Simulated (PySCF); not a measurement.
Positional isomers: butadiene amino+boryl. Gas-phase values, no solvent. One relaxed conformer stands for each flexible species; it need not be the lowest. Strings in code marks are SMILES.

Level of theory: B3LYP-D3(BJ)/def2-TZVP // PBE0-D4/def2-TZVP in PySCF. B3LYP has the VWN-RPA correlation part, as in Gaussian. Excitations are Tamm–Dancoff values on a coarser integration grid. The basis has no diffuse functions, so Rydberg states are missing or too high.

| species | S1 oscillator strength | S1 excitation (TDA) (eV) |
|---|---|---|
| `BC(=C)C(=C)N` | 0.047 | 3.24 |
| `BC(=C)/C=C/N` | 0.045 | 3.21 |
| `BC(=C)/C=C\N` | … | 3.05 |
| `B/C(C=C)=C/N` | 0.158 | 4.60 |
| `N/C(B)=C/C=C` | 0.277 | 3.41 |
| `B/C=C(/N)C=C` | … | … |
| `C=C/C(N)=C/B` | 0.425 | 4.23 |
| `B/C=C/C=C\N` | 0.950 | … |

Q: Fill in the missing entries.

A: 
- `BC(=C)/C=C\N`, S1 oscillator strength: 0.043
- `B/C=C(/N)C=C`, S1 oscillator strength: 0.531
- `B/C=C(/N)C=C`, S1 excitation (TDA) (eV): 4.64
- `B/C=C/C=C\N`, S1 excitation (TDA) (eV): 4.37
